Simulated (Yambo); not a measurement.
**Bethe-Salpeter results for K₂HgO₂**

```
CELL_PARAMETERS angstrom
     -1.95278     1.95278     7.00093
      1.95278    -1.95278     7.00093
      1.95278     1.95278    -7.00093
ATOMIC_POSITIONS crystal
  O  0.85807 0.85807 0.00000
  O  0.14193 0.14193 0.00000
  K  0.66945 0.66945 0.00000
  K  0.33055 0.33055 0.00000
  Hg 0.00000 0.00000 0.00000
```

The geometry is that of Materials Project entry mp-5860, symmetrised and not relaxed again.

BSE in Yambo on norm-conserving PBEsol (Quantum ESPRESSO, 84 Ry, scalar-relativistic) bands: 6×6×6 mesh, 6 valence and 5 conduction bands, static screening with 63 bands and a 3 Ry block, scissor 1.96 eV, Tamm-Dancoff; field along x.

```
state  energy (eV)  states within 2 meV  relative strength   class    main transitions
-----  -----------  -------------------  -----------------  ------  ------------------
1             2.81                    2             < 0.01    dark  several band pairs
2             3.10                    1             < 0.01    dark      VB → CB (92 %)
3             3.18                    1             < 0.01    dark      VB → CB (84 %)
4             3.38                    1             < 0.01    dark    VB−1 → CB (64 %)
5             3.68                    2             < 0.01    dark  several band pairs
6             3.72                    2               1.00  strong  several band pairs
```

These are vertical excitations (zero momentum); the indirect quasiparticle gap, about 3.82 eV, is smaller than the direct one (4.10 eV on the GW mesh). The direct quasiparticle gap on this mesh is 4.10 eV; counted from there, state 1 is bound by 1.29 eV. Convergence with the mesh was not shown.

Spin singlets only. Strengths are relative to the strongest of the lowest states of this run; strong means a line over 3 % of the spectrum's maximum, dark under 0.03 %. Absolute energies carry the error of the G0W0 scissor, whose convergence isn't established; the long-wavelength screening was taken along (1,1,1) although the crystal is anisotropic.

Spin-orbit coupling is left out, which matters for elements this heavy: edges can move by tenths of an eV.
